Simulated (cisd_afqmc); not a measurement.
Input (AFQMC/CISD/cc-pVDZ; cisd_afqmc is a phaseless AFQMC code with CISD trial states that reads the integrals written by the unnamed code):

Input for the unnamed code:
```python
import cisd_afqmc

open("ham.yaml", "w").write("""\
crystal:
  periodic: [false, false, false]
  atoms:
    - {symbol: Ge, position_ang: [1.24233723, -0.13126437, 0.03014711]}
    - {symbol: Ge, position_ang: [-1.22778849, 0.13079137, -0.03407759]}
    - {symbol: H, position_ang: [2.23080058, 0.99309181, 0.38410439]}
    - {symbol: H, position_ang: [1.98707718, -1.45318348, -0.22365333]}
    - {symbol: H, position_ang: [-1.55764210, -0.19881266, 1.42488411]}
    - {symbol: H, position_ang: [-1.43797118, 1.59091929, -0.41825859]}
    - {symbol: H, position_ang: [-1.68782414, -0.91687896, -1.04130120]}
basis:
  gaussian:
    orbitals: cc-pVDZ
total_charge: 1
magnetization: {spin_polarized: false}
correlation: {method: ccsd, electrons: outside_noble_gas, hamiltonian_folder: ham}
""")
rep = cisd_afqmc.dft("ham.yaml")
e_ccsd = rep["correlation"]["coupled_cluster"]["energy"]["hartree"]
out = cisd_afqmc.run("ham", e_ccsd, trial="CISD", walkers=100, populations=8, threads=8, dt=0.005, steps=40, early=24, settle=10, least=32,
    cut=5e-5, rank_cut=2e-4, target=0.0004, seconds=1500, seed=1, memory=17280, gpu=False)
```

Output:

```
orbitals 51, occupied [6], factors 313 of 868, rank of the doubles 107 of 270
E(HF) = -4153.289720
E(CCSD) on the cut factors = -4153.506871, shift to the whole factors -0.000007
Energy of the trial state on the determinant = -4153.506797
  tau behind 7.2 of longer steps, mean of the populations' last blocks
   2.0  -4153.51330
   4.0  -4153.51358
   6.0  -4153.51300
   8.0  -4153.51279
blocks 274 (0 outliers left out), error by blocks joined: 1: 0.00012, 2: 0.00015, 4: 0.00019, 8: 0.00021, 16: 0.00025
E(AFQMC/CISD) = -4153.51316 +/- 0.00025
```
